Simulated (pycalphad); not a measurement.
All values are pycalphad results on the COST 507 light-alloy database (1999) (1 atm), not direct measurements. These are 1990s assessments: newer ones move some temperatures and phases. Amounts are mole fractions of atoms.

Question: Give the equilibrium state of Al-1.28Mg-1.92Cu (at.%) at 860 K.

Answer: FCC_A1, fraction 0.894, with 1.0 Mg, 1.0 Cu at.%; LIQUID, fraction 0.106, with 3.6 Mg, 9.5 Cu at.%.

Question: Give the equilibrium state of Al-1.28Mg-1.92Cu (at.%) at 540 K.

Answer: FCC_A1, fraction 0.938, with 0.45 Mg, 0.14 Cu at.%; SPHASE, fraction 0.034, with 25.0 Mg, 25.0 Cu at.%; ALCU_THETA, fraction 0.028, with no Mg, 33.2 Cu at.%.

Database names, with the compositions (at.%) that they take in these runs: ALCU_THETA: Al 67 Cu 32; SPHASE: Al 50 Mg 25 Cu 25. FCC_A1 is fcc. An entry "none" or "no" means that the model of the phase leaves that element out.
